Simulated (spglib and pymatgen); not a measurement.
## Rb₂TeBr₆: one structure

A powder of Rb$_{2}$TeBr$_{6}$ is cubic.

Simulated powder pattern, Cu Kα1, λ = 1.54056 Å (kinematic, ideal powder, no thermal factors, no anomalous dispersion; the 18 strongest lines at most, above 1 %, up to 2θ = 90°):

```tsv
2θ (°)	I/Imax (%)
14.12	25
16.32	12
23.16	14
27.23	16
28.47	94
32.99	100
36.05	7.6
37.02	6.0
40.70	6.3
43.29	6.0
47.35	71
49.66	6.0
56.18	40
58.92	24
69.20	11
76.46	16
78.82	31
88.13	25
```

**Question.** Assign Miller indices and find the cell.

**Answer.** With 1/d² = (h² + k² + l²)/a², the values of sin²θ stand in the ratios 3 : 4 : 8 : 11 : 12 : 16 : 19 : 20 : 24 : 27 : 32 : 35 : 44 : 48 : 64 : 76 : 80 : 96. Centring F, a = 10.8517 Å, b = 10.8517 Å, c = 10.8517 Å, α = 90.00°, β = 90.00°, γ = 90.00°. Lines: 14.12° (111), 16.32° (200), 23.16° (220), 27.23° (311), 28.47° (222), 32.99° (400), 36.05° (331), 37.02° (420), 40.70° (422), 43.29° (511)+(333), 47.35° (440), 49.66° (531), 56.18° (622), 58.92° (444), 69.20° (800), 76.46° (662), 78.82° (840), 88.13° (844). The structure behind the pattern has space group Fm-3m (No. 225); the lines alone need not fix it.

Coordinates from mp-23383 of the Materials Project (computed, not measured). Worked out with spglib and pymatgen to 0.01 Å.
